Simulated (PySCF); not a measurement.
C2H7BeN. Atoms are numbered in the order given.

```xyz
11

Be     0.0000     0.0000    -1.7394
H      0.0000     0.0000    -3.0678
N      0.0000     0.0000    -0.2308
C      1.2086     0.0000     0.5714
C     -1.2086     0.0000     0.5714
H      1.2667     0.8912     1.2285
H      1.2667    -0.8912     1.2285
H      2.1085     0.0000    -0.0652
H     -1.2667    -0.8912     1.2285
H     -1.2667     0.8912     1.2285
H     -2.1085     0.0000    -0.0652
```
Charge 0, spin multiplicity 1.

The structure is a stationary point at B3LYP-D3(BJ)/def2-SVP.

These are TDDFT-PBE0/def2-SVPD (PySCF 2.14.0) values and carry that method's errors.

Vertical excitations. The molecule is in vacuum. State labels are in the subgroup C2v.

Computed lowest excited states:
```tsv
state	symmetry	energy (eV)	λ (nm)	f	main pairs
S1	A2	4.74	261	0.000	HOMO→LUMO 97 %
S2	B2	5.68	218	0.000	HOMO→LUMO+2 99 %
S3	A1	5.71	217	0.138	HOMO→LUMO+1 99 %
S4	B2	6.69	185	0.056	HOMO→LUMO+3 81 %, HOMO→LUMO+4 17 %
S5	A2	7.04	176	0.000	HOMO→LUMO+5 98 %
S6	B2	7.07	175	0.015	HOMO→LUMO+4 80 %, HOMO→LUMO+3 17 %
S7	B1	7.26	171	0.100	HOMO−1→LUMO 97 %
S8	A2	7.58	164	0.000	HOMO→LUMO+6 98 %
S9	B2	7.80	159	0.000	HOMO→LUMO+8 94 %
S10	B2	7.85	158	0.134	HOMO−1→LUMO+1 91 %
T1	A2	4.63	268	0	HOMO→LUMO 96 %
T2	A1	4.80	258	0	HOMO→LUMO+1 92 %
T3	B2	5.49	226	0	HOMO→LUMO+2 95 %
T4	B1	6.19	200	0	HOMO−1→LUMO 90 %
```
Triplets are in the Tamm–Dancoff approximation, which puts them higher than full response would, so one can lie above its singlet here.
